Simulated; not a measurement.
# Localised basis functions on random alloy of the wurtzite AlN-BN line, x = 0.1667 (72 atoms)

Wanted: errors and times of a linear-scaling basis for random alloy of the wurtzite AlN-BN line, x = 0.1667 (72 atoms). A setting counts as converged where the r.m.s. difference of forces stays under 1 % of the r.m.s. force.

Method: Kohn-Sham DFT, PBE, PAW (set soft_2), plane waves.

### 1. The structure

The cell holds 72 atoms: 30 Al, 36 N and 6 B. Cell: a = 9.104 Å, b = 9.104 Å, c = 9.776 Å, α = 90.0°, β = 90.0°, γ = 120.0°. It derives from AlN (wurtzite AlN-BN) and BN, repeated 3×3×2. Wurtzite AlN-BN: 72 atoms, 6 of 36 Al sites given to B at random, cell and internal coordinates interpolated linearly between the end members (Vegard's rule); not relaxed, displaced by a Gaussian of 0.02 Å. Lattice constants are starting values near those of PBE.

Structure file:

```cif
data_structure
_symmetry_space_group_name_H-M 'P 1'
_symmetry_Int_Tables_number 1
_cell_length_a 9.1044
_cell_length_b 9.1044
_cell_length_c 9.7761
_cell_angle_alpha 90.000
_cell_angle_beta 90.000
_cell_angle_gamma 120.000
_cell_volume 701.78
loop_
_atom_site_label
_atom_site_type_symbol
_atom_site_fract_x
_atom_site_fract_y
_atom_site_fract_z
_atom_site_occupancy
Al1 Al 0.00279 0.99845 0.99892 1
N2 N 0.10985 0.22442 0.05463 1
B3 B 0.11398 0.22029 0.25065 1
N4 N 0.00131 0.00371 0.30512 1
Al5 Al 0.99880 0.99903 0.50232 1
N6 N 0.10848 0.22178 0.55754 1
Al7 Al 0.11194 0.22370 0.74775 1
N8 N 0.00366 0.00229 0.81036 1
Al9 Al 0.00111 0.33160 0.99975 1
N10 N 0.10872 0.55488 0.06042 1
Al11 Al 0.10909 0.55455 0.24859 1
N12 N 0.99729 0.33163 0.30931 1
B13 B 0.99784 0.33393 0.50340 1
N14 N 0.11250 0.55507 0.55752 1
Al15 Al 0.11162 0.55985 0.75010 1
N16 N 0.99884 0.33382 0.81363 1
Al17 Al 0.00105 0.66823 0.00061 1
N18 N 0.10889 0.88599 0.05862 1
Al19 Al 0.11140 0.89038 0.25172 1
N20 N 0.00241 0.66739 0.31114 1
Al21 Al 0.99993 0.66984 0.50105 1
N22 N 0.11108 0.89013 0.55918 1
Al23 Al 0.11552 0.89274 0.75447 1
N24 N 0.99510 0.66300 0.80830 1
Al25 Al 0.33480 0.00222 0.00065 1
N26 N 0.43961 0.22145 0.06103 1
Al27 Al 0.44592 0.22416 0.24955 1
N28 N 0.33313 0.00047 0.31017 1
Al29 Al 0.33392 0.00030 0.49863 1
N30 N 0.44543 0.22253 0.56164 1
Al31 Al 0.44731 0.22269 0.74923 1
N32 N 0.33247 0.00107 0.80949 1
Al33 Al 0.33263 0.33344 0.99873 1
N34 N 0.44541 0.55442 0.06184 1
Al35 Al 0.44608 0.55706 0.24776 1
N36 N 0.33464 0.33521 0.30738 1
Al37 Al 0.33279 0.33342 0.49719 1
N38 N 0.44621 0.55770 0.55758 1
Al39 Al 0.44355 0.55223 0.74992 1
N40 N 0.33121 0.33618 0.81017 1
B41 B 0.33230 0.66470 0.00261 1
N42 N 0.44641 0.88418 0.06186 1
Al43 Al 0.44845 0.88975 0.24755 1
N44 N 0.33500 0.66621 0.30810 1
B45 B 0.33133 0.66806 0.50162 1
N46 N 0.44373 0.89021 0.55699 1
B47 B 0.44626 0.88901 0.74962 1
N48 N 0.33421 0.66887 0.81087 1
Al49 Al 0.66800 0.00035 0.00016 1
N50 N 0.77943 0.22281 0.06073 1
Al51 Al 0.77401 0.21605 0.25213 1
N52 N 0.67203 0.00112 0.30913 1
Al53 Al 0.66622 0.99970 0.50004 1
N54 N 0.77466 0.22091 0.55729 1
Al55 Al 0.77795 0.22147 0.75101 1
N56 N 0.66753 0.00250 0.80977 1
Al57 Al 0.66907 0.32852 0.99868 1
N58 N 0.78296 0.56197 0.05883 1
Al59 Al 0.77759 0.55498 0.25272 1
N60 N 0.66690 0.33506 0.30868 1
Al61 Al 0.66427 0.33413 0.50103 1
N62 N 0.78048 0.55528 0.55807 1
Al63 Al 0.77932 0.55617 0.75057 1
N64 N 0.66798 0.33628 0.81009 1
Al65 Al 0.67226 0.66948 0.00135 1
N66 N 0.77497 0.89042 0.06019 1
B67 B 0.78088 0.89154 0.24918 1
N68 N 0.66776 0.66524 0.31333 1
Al69 Al 0.66151 0.66220 0.49662 1
N70 N 0.77440 0.88605 0.56334 1
Al71 Al 0.77536 0.88548 0.75228 1
N72 N 0.66381 0.66353 0.81113 1
```

Before any run, some limits are plain. The host structure and its lattice constant were typed by rule, without a check against the phase diagram. The Brillouin zone is sampled at Γ only, in a cell whose shortest periodic width is 8 Å.

### 2. Plane-wave single point

The first run uses the default basis; a harder plane-wave run follows as the reference for the support functions.

input.yaml

```yaml
crystal:
  lattice:
    - [9.10443, 0.0, 0.0]
    - [-4.55222, 7.88467, 0.0]
    - [0.0, 0.0, 9.77614]
  atoms:
    - { symbol: Al, position: [0.00279, 0.99845, 0.99892] }
    - { symbol: "N", position: [0.10985, 0.22442, 0.05463] }
    - { symbol: B, position: [0.11398, 0.22029, 0.25065] }
    - { symbol: "N", position: [0.00131, 0.00371, 0.30512] }
    [... 62 atom lines left out ...]
    - { symbol: B, position: [0.78088, 0.89154, 0.24918] }
    - { symbol: "N", position: [0.66776, 0.66524, 0.31333] }
    - { symbol: Al, position: [0.66151, 0.6622, 0.49662] }
    - { symbol: "N", position: [0.7744, 0.88605, 0.56334] }
    - { symbol: Al, position: [0.77536, 0.88548, 0.75228] }
    - { symbol: "N", position: [0.66381, 0.66353, 0.81113] }
kpoints:
  mp_grid: { grid: [1, 1, 1] }
hamiltonian:
  xc: pbe
scf:
  occupations: { method: fermi_dirac, width: 0.025 }
output:
  forces: true
  stress: true
  populations: true
  dos:
    method: { smearing: { sigma: 0.15 } }
    de: 0.1
    projected: { site_lists: { Al: [Al], B: [B], "N": ["N"] } }
  eigenvalues: true
  write_density: true
  write_potential: true
  volumetric_format: npy
  elf: true
```

Launch:

```console
> dft run input.yaml --threads 4 --pin off --max-ram 8192MiB --backend cpu --events-out ev --progress --plain --runs-dir out
```

Numbers of over 12 decimals in the logs are rounded to 6 here.

Output:

```text
Engine: dft, aarch64-unknown-linux-gnu
Pseudopotentials: kind: paw
Pseudopotential: Al, paw, valence charge 3, recommended cutoff 420 eV (normal), Al.paw
Pseudopotential: N, paw, valence charge 5, recommended cutoff 420 eV (normal), N.paw
Pseudopotential: B, paw, valence charge 3, recommended cutoff 420 eV (normal), B.paw
[... 5 lines on functional and potentials left out ...]
Crystal: 72 atoms, lattice volume = 701.784 Å³
Basis set: ecut = 420 eV, 13725 PW (Γ), exchange–correlation on 128×128×144 points (8 copies of the dense FFT grid, shifted against one another)
Bands: 216, of which v1, the nominal top of the filled ones, is band 144 counted from 1 (143 counted from 0)
Symmetry: 1 space group operations
Space group: P1 (ITA 1), of the structure as read, at distance tolerance 8.9e-5 Å
k-points: 1
[... 7 lines on functional and potentials left out ...]
Initial density: superposition of atomic densities (neutral atoms: chi_scale 0, normalization atom), corrected by the library's trained network
Initial wavefunctions: pseudopotential atomic-orbital guess
Functional: x = pbe(κ = 0.804, μ = 0.219515), c = pbe(β = 0.066725)
SCF iter   1: F=—  HF=-30957.979913 eV  |F-HF|=—  |Δ(HF+E_count)|=         —  Δρ=4.57e-3  dr2=1.89e-1  ethr=1.77e-3  ⟨swp⟩=6.0  Hψ=987  notcnv=0  defer=23
preconditioner: auto → Resta (q_TF=auto, 2.352 Å⁻¹)  ε∞=4.3  [insulator: Δε(μ)=4.152 eV  Ē_g=13.184 eV  σ=0.025 eV  W_gap=1.00  n_scr=144 (ndim 8)  ℏωp=23.8 eV  f_vac=0.000  D(μ)=0.00/eV (n_scr^D=0)  ε∞_Penn≈4.3]
SCF iter   2: F=—  HF=-30957.934739 eV  |F-HF|=—  |Δ(HF+E_count)|=   4.52e-2  Δρ=1.92e-3  dr2=2.90e-2  ethr=6.55e-5  ⟨swp⟩=2.0  Hψ=317  notcnv=0  defer=64
SCF iter   3: F=—  HF=-30957.932051 eV  |F-HF|=—  |Δ(HF+E_count)|=   2.69e-3  Δρ=8.08e-4  dr2=5.31e-3  ethr=1.01e-5  ⟨swp⟩=2.0  Hψ=267  notcnv=0  defer=64
SCF iter   4: F=—  HF=-30957.931886 eV  |F-HF|=—  |Δ(HF+E_count)|=   1.65e-4  Δρ=2.57e-4  dr2=4.25e-4  ethr=1.84e-6  ⟨swp⟩=2.0  Hψ=255  notcnv=0  defer=64
SCF iter   5: F=—  HF=-30957.931921 eV  |F-HF|=—  |Δ(HF+E_count)|=   3.49e-5  Δρ=1.13e-4  dr2=8.31e-5  ethr=1.48e-7  ⟨swp⟩=2.0  Hψ=289  notcnv=0  defer=64
SCF iter   6: F=—  HF=-30957.930071 eV  |F-HF|=—  |Δ(HF+E_count)|=   1.85e-3  Δρ=3.35e-5  dr2=5.50e-6  ethr=2.88e-8  ⟨swp⟩=2.0  Hψ=340  notcnv=0  defer=64
SCF iter   7: F=—  HF=-30957.930073 eV  |F-HF|=—  |Δ(HF+E_count)|=   2.55e-6  Δρ=1.11e-5  dr2=8.37e-7  ethr=1.91e-9  ⟨swp⟩=2.0  Hψ=288  notcnv=0  defer=64
SCF iter   8: F=-30957.930073 eV  HF=-30957.930073 eV  |F-HF|=1.12e-8  |Δ(HF+E_count)|=   2.22e-8  Δρ=3.01e-6  dr2=4.94e-8  ethr=3.47e-11  ⟨swp⟩=16.0  Hψ=1860  notcnv=0
SCF 1 converged in 8 iterations: F = -30957.930073 eV  dr2 = 4.94e-8
  greatest PAW one-centre occupation: 0.791 electrons in one spin orbital (limit 2), on the N atom at site 23 (counted from 0), in its partial waves of l = 0
SCF converged after 8 iterations
Free energy (F): -30957.930073 eV
Harris-Foulkes:  -30957.930073 eV  (|F-HF|=1.12e-8)
Internal energy: -30957.930073 eV  (E = F + TS)
E sigma→0 (E₀):  -30957.930073 eV
Fermi energy:    9.562980 eV
--- Per-component energies (eV) ---
  E_band       = 568.224910
  E_kinetic    = 5871.680780
  E_local      = -7923.229695  (includes V_loc(G=0)·N_el)
  E_nonlocal   = 2010.996849
  E_hartree    = 2684.064597
  E_xc         = -3606.167141
  E_vxc        = -3922.585651  (∫ρ·V_xc dr)
  E_paw        = -19098.493381  (= ΣΔE_a)
  E_vpaw       = -836.772207  (= ΣTr[D̂ρ^β])
  E_aug_tail   = 0.003454  (compensation charges beyond the density's cutoff)
  E_ewald      = -10896.785536
  E_smearing   = -0.000000  (= −TS)
  E_closure    = 0.000000  (closes the sum)
  Σ components = -30957.930073   (vs F -30957.930073, Δ=0.00e0)
--- Forces (eV/Å), atoms counted from 1 ---
  atom   1  Al    -0.86749732     0.45052583     1.05127069
  atom   2  N      1.03913395    -0.86672549     3.34522454
  atom   3  B     -0.77243478     0.13095430    -0.14219599
  atom   4  N     -2.77514790     1.55168688    -1.25728521
  atom   5  Al    -1.09130837     0.05002469    -0.55330153
  atom   6  N     -2.55094259     1.88067186    -0.67076807
  atom   7  Al    -0.75476919     0.23548391     0.26482711
  atom   8  N     -0.58770110    -0.25862928    -0.25641278
  atom   9  Al    -0.46377324     0.67497872     0.47652111
  atom  10  N      3.13357119     1.51184121    -1.33920317
  atom  11  Al     1.03168264     0.12577407     1.03164284
  atom  12  N      2.92837817    -1.42405107     2.05927949
  atom  13  B      0.61191423    -0.15292842    -0.97907437
  atom  14  N      2.59787191    -1.36373989    -1.47671649
[...]
atom  71  Al     0.06614551     0.06974202    -0.32182639
  atom  72  N      0.36195057     0.27918783    -0.06404081
  max |Σ_I F_I| component: 7.10e-4 eV/Å
--- Stress (GPa, compression-positive) ---
        6.580066      -0.319821       0.207543
       -0.319825       6.713382      -0.205636
        0.207534      -0.205638       5.193808
  P = ⅓ Tr σ = 6.1624 GPa (61.624 kbar)
--- Band table (eV) ---
  k-point 0: bands = ["-8.2015", "-7.2753", "-7.2497", "-6.9200", [... 200 levels ...], "17.1687", "17.2457", "17.3085", "17.3951", "17.4525", "17.5281", "17.5664", "17.6053", "17.6457", "17.7071", "17.7522", "17.7829"]
--- Löwdin populations: 72 sites ---
  site symbol       q [e]
     0     Al      1.8517
     1      N      5.9219
     2      B      2.6457
[...]
71      N      6.0807
  spilling = 0.007404 (of n_electrons = 288.000000)
```

Wall time 6.2 s (4 threads of Arm Neoverse V1, shared host); peak memory 0.81 GiB.

The column dr2 measures how far the density is from self-consistency, as an energy; F and HF (Harris–Foulkes) agree once it is small.

Numbers from this run:

| Property | Result |
| --- | --- |
| free energy | -30957.9301 eV |
| free energy per atom | -429.9713 eV/atom |
| SCF cycles | 8 |
| pressure | 6.162 GPa |
| r.m.s. force component | 1.188 eV/Å |
| longest force | 4.546 eV/Å |
| Fermi energy | 9.563 eV |
| gap (highest filled to lowest empty level) | 4.137 eV |
| spilling of the projection | 0.007404 |

The r.m.s. force component of 1.2 eV/Å sets the scale for the differences below.

### 3. Plane waves at 750 eV (750 eV)

A harder cutoff gives the support functions a reference with less basis error.

input.yaml, the sections that differ from step 2:

```yaml
output:
  forces: true
  eigenvalues: true
basis:
  ecutwfc: "750 eV"
# crystal, kpoints, hamiltonian, scf: as in step 2
```

Output:

```text
[...]
Crystal: 72 atoms, lattice volume = 701.784 Å³
Basis set: ecut = 750 eV, 32749 PW (Γ), exchange–correlation on 180×180×180 points (8 copies of the dense FFT grid, shifted against one another)
Bands: 216, of which v1, the nominal top of the filled ones, is band 144 counted from 1 (143 counted from 0)
Symmetry: 1 space group operations
[...]
k-points: 1
[...]
SCF iter   1: F=—  HF=-30958.192004 eV  |F-HF|=—  |Δ(HF+E_count)|=         —  Δρ=4.67e-3  dr2=1.92e-1  ethr=1.77e-3  ⟨swp⟩=6.0  Hψ=969  notcnv=0  defer=23
[...]
SCF iter   3: F=—  HF=-30958.141426 eV  |F-HF|=—  |Δ(HF+E_count)|=   2.95e-3  Δρ=8.20e-4  dr2=5.37e-3  ethr=1.00e-5  ⟨swp⟩=2.0  Hψ=267  notcnv=0  defer=14
automatic band count: iteration 3 solves 166 bands in place of 216: the levels show a gap, and the empty bands left out lie too high to hold charge; the band table lists the bands solved (type scf.n_extra_bands for more)
SCF iter   4: F=—  HF=-30958.141234 eV  |F-HF|=—  |Δ(HF+E_count)|=   1.92e-4  Δρ=2.61e-4  dr2=4.37e-4  ethr=1.87e-6  ⟨swp⟩=2.0  Hψ=255  notcnv=0  defer=14
[...]
SCF iter   8: F=-30958.141795 eV  HF=-30958.141795 eV  |F-HF|=1.58e-8  |Δ(HF+E_count)|=   2.74e-8  Δρ=2.96e-6  dr2=4.72e-8  ethr=3.47e-11  ⟨swp⟩=9.0  Hψ=726  notcnv=0
SCF 1 converged in 8 iterations: F = -30958.141795 eV  dr2 = 4.72e-8
[...]
SCF converged after 8 iterations
Free energy (F): -30958.141795 eV
[...]
Internal energy: -30958.141795 eV  (E = F + TS)
E sigma→0 (E₀):  -30958.141795 eV
Fermi energy:    9.563192 eV
[...]
Σ components = -30958.141795   (vs F -30958.141795, Δ=0.00e0)
--- Forces (eV/Å), atoms counted from 1 ---
  atom   1  Al    -0.86794637     0.45069191     1.05143276
  atom   2  N      1.03964379    -0.86737570     3.34623695
  atom   3  B     -0.77156594     0.13029232    -0.14126482
  atom   4  N     -2.77548783     1.55151495    -1.25765428
[...]
atom  72  N      0.36229187     0.28006531    -0.06418521
  max |Σ_I F_I| component: 2.34e-4 eV/Å
--- Band table (eV) ---
[...]
```

Elapsed: 8 s, on 4 threads; peak memory 1.5 GiB; 30 s of CPU time.

Forces differ from the reference by 0.48 meV/Å r.m.s., 0.041 % of their size, well within a tolerance of 1 %; the energy by -2.9 meV/atom.

### 4. Support functions medium

The cell is solved in localised support functions. Besides, the program derives a nominal cutoff of 420 eV for this run, against the reference's 750.

This step: Kohn-Sham DFT, PBE, PAW (set soft_2), localised support functions (medium).

input.yaml, the sections that differ from step 3:

```yaml
scf:
  occupations: { method: fermi_dirac, width: 0.025 }
  eigensolver: { kind: { support_functions: { accuracy: medium } } }
  max_iter: 150
# crystal, kpoints, hamiltonian, output: as in step 3
# basis: removed
```

Output:

```text
Warning: scf.eigensolver.kind.support_functions: disabling space-group detection — the functions' gradient is summed over unrotated k-points, so no spatial operation reduces the k-mesh or symmetrises the density; time reversal is kept, so that k and −k are solved as one point where they differ and the mesh holds both, and exact exchange and, on two spinor components, a DFT+U term hold to it where the run has them: [...]
settings of this run that can trade accuracy for cost: scf.eigensolver.kind.support_functions [...]
[...]
Crystal: 72 atoms, lattice volume = 701.784 Å³
Basis set: ecut = 420 eV, 13725 PW (Γ), exchange–correlation on 128×128×144 points (8 copies of the dense FFT grid, shifted against one another)
Bands: 173, of which v1, the nominal top of the filled ones, is band 144 counted from 1 (143 counted from 0)
Symmetry: 1 space group operations
k-points: 1
[...]
SCF iter   1: F=—  HF=-30968.413351 eV  |F-HF|=—  |Δ(HF+E_count)|=         —  Δρ=1.46e-1  dr2=1.75e2  ethr=1.00e-1
[...]
SCF iter  10: F=—  HF=-30958.147915 eV  |F-HF|=—  |Δ(HF+E_count)|=   1.57e-3  Δρ=3.11e-5  dr2=7.42e-6  ethr=7.60e-9  κ⁻¹=6.1e-7(r=7)
SCF iter  11: F=-30958.148943 eV  HF=-30958.148943 eV  |F-HF|=5.57e-7  |Δ(HF+E_count)|=   1.03e-3  Δρ=1.18e-5  dr2=1.01e-6  ethr=2.58e-9
SCF 1 converged in 11 iterations: F = -30958.155214 eV  dr2 = 1.01e-6
[...]
SCF converged after 11 iterations
Stability not checked: this state was not tested for a lower state beside it, because the mixer in use, unlike msr1, does not test its closes by its own steps (another_mixer; see scf.mixing.algorithm and scf.lower_state_search)
Free energy (F): -30958.155214 eV
[...]
Internal energy: -30958.155214 eV  (E = F + TS)
E sigma→0 (E₀):  -30958.155214 eV
Fermi energy:    9.562999 eV
[...]
Σ components = -30958.155214   (vs F -30958.155214, Δ=0.00e0)
--- Forces (eV/Å), atoms counted from 1 ---
  atom   1  Al    -0.86743130     0.45035797     1.05109448
  atom   2  N      1.03951998    -0.86737987     3.34667523
  atom   3  B     -0.77163607     0.13034878    -0.14175776
  atom   4  N     -2.77553718     1.55135795    -1.25783596
[...]
atom  72  N      0.36189442     0.28038283    -0.06445236
  max |Σ_I F_I| component: 5.95e-3 eV/Å
--- Band table (eV) ---
[...]
```

Run time: 58 s. Hardware: 4 threads; peak memory 2.3 GiB.

The program notes that the band table was not solved further than the SCF left it and it switched symmetry off.

Keys that differ from the reference: basis.ecutwfc removed, support_functions.accuracy = "medium" and scf.max_iter = 150.

Forces differ from the reference by 0.36 meV/Å r.m.s., 0.030 % of their size, well within a tolerance of 1 %; the energy by -0.19 meV/atom. It took 7.3 times the reference's time (shared host, so rough). The two runs also began from different starting densities, which bears on cycles and time.

### 5. Support functions low

With localised support functions most steps grow linearly with size, though the diagonalisation grows faster unless the density matrix is cut; this run measures error and cost at this size. Besides, the program derives a nominal cutoff of 420 eV for this run, against the reference's 750.

This step: Kohn-Sham DFT, PBE, PAW (set soft_2), localised support functions (low).

input.yaml, the sections that differ from step 4:

```yaml
scf:
  occupations: { method: fermi_dirac, width: 0.025 }
  eigensolver: { kind: { support_functions: { accuracy: low } } }
  max_iter: 150
# crystal, kpoints, hamiltonian, output: as in step 4
```

Output:

```text
[...]
Crystal: 72 atoms, lattice volume = 701.784 Å³
Basis set: ecut = 420 eV, 13725 PW (Γ), exchange–correlation on 128×128×144 points (8 copies of the dense FFT grid, shifted against one another)
Bands: 173, of which v1, the nominal top of the filled ones, is band 144 counted from 1 (143 counted from 0)
Symmetry: 1 space group operations
k-points: 1
[...]
SCF iter   1: F=—  HF=-30968.413351 eV  |F-HF|=—  |Δ(HF+E_count)|=         —  Δρ=1.46e-1  dr2=1.75e2  ethr=1.00e-1
[...]
SCF iter   9: F=—  HF=-30958.146342 eV  |F-HF|=—  |Δ(HF+E_count)|=   2.79e-3  Δρ=4.85e-5  dr2=2.19e-5  ethr=1.26e-7  κ⁻¹=1.0e-6(r=7)
SCF iter  10: F=-30958.147911 eV  HF=-30958.147915 eV  |F-HF|=3.85e-6  |Δ(HF+E_count)|=   1.57e-3  Δρ=3.11e-5  dr2=7.42e-6  ethr=7.60e-9
SCF 1 converged in 10 iterations: F = -30958.155211 eV  dr2 = 7.42e-6
[...]
SCF converged after 10 iterations
[...]
Free energy (F): -30958.155211 eV
[...]
Internal energy: -30958.155211 eV  (E = F + TS)
E sigma→0 (E₀):  -30958.155211 eV
Fermi energy:    9.563142 eV
[...]
Σ components = -30958.155211   (vs F -30958.155211, Δ=0.00e0)
--- Forces (eV/Å), atoms counted from 1 ---
  atom   1  Al    -0.86681891     0.45001001     1.05061849
  atom   2  N      1.03941901    -0.86737630     3.34725262
  atom   3  B     -0.77124537     0.13055809    -0.14196967
  atom   4  N     -2.77578972     1.55152022    -1.25794188
[...]
atom  72  N      0.36138363     0.28064012    -0.06420514
  max |Σ_I F_I| component: 6.23e-3 eV/Å
--- Band table (eV) ---
[...]
```

Run time: 54 s. Hardware: 4 threads; peak memory 2.3 GiB.

Keys that differ from the reference: basis.ecutwfc removed, support_functions.accuracy = "low" and scf.max_iter = 150.

Forces differ from the reference by 0.66 meV/Å r.m.s., 0.055 % of their size, well within a tolerance of 1 %; the energy by -0.19 meV/atom. It took 6.7 times the reference's time (shared host, so rough). The two runs also began from different starting densities, which bears on cycles and time.

[end of part 1 of 3]

[Logs are printed without paths, hosts, clocks, repeated set-up lines and the standing remarks that a program may print on its own settings, such as how far it seeks lower states.]

[Hosts, paths, dates, database ids (printed as entryN), source tags and the programs' standing remarks are cut or masked in the printed files.]
